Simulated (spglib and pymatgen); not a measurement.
Li₅SbO₅: one structure

```cif
data_Li10O10Sb2
_chemical_formula_sum 'Li10 Sb2 O10'
_space_group_name_H-M_alt 'C2/m'
_space_group_IT_number 12
_space_group_name_Hall '-C 2y'
_cell_length_a 9.65059
_cell_length_b 4.00345
_cell_length_c 5.78231
_cell_angle_alpha 90.000
_cell_angle_beta 108.913
_cell_angle_gamma 90.000
loop_
_atom_site_label
_atom_site_type_symbol
_atom_site_symmetry_multiplicity
_atom_site_Wyckoff_symbol
_atom_site_fract_x
_atom_site_fract_y
_atom_site_fract_z
_atom_site_occupancy
Li1 Li 4 i 0.28698 0.00000 0.65604 1
Li2 Li 2 c 0.50000 0.50000 0.50000 1
Li3 Li 4 i 0.31102 0.00000 0.14065 1
Sb1 Sb 2 a 0.00000 0.00000 0.00000 1
O1 O 4 i 0.14508 0.00000 0.82634 1
O2 O 2 b 0.00000 0.50000 0.00000 1
O3 O 4 i 0.15750 0.00000 0.31830 1
```

Problem. Treat the ions as point charges Li +1, Sb +5, O -2: what are the Madelung potentials and the lattice sum per formula unit?

Solution. Ewald energy -287.39 eV per Li5SbO5 (-27729 kJ/mol). Potentials: Li (4i at 0.287, 0.000, 0.656) -16.49 V, Li (2c) -14.42 V, Li (4i at 0.311, 0.000, 0.141) -14.12 V, Sb (2a) -49.46 V, O (4i at 0.145, 0.000, 0.826) 25.04 V, O (2b) 28.40 V, O (4i at 0.157, 0.000, 0.318) 23.72 V (zero of potential: the cell average). This is the point-charge term alone, without repulsion, polarisation or covalency.

Structure: Materials Project mp-29364, relaxed with DFT. (spglib and pymatgen; tolerance 0.01 Å.)
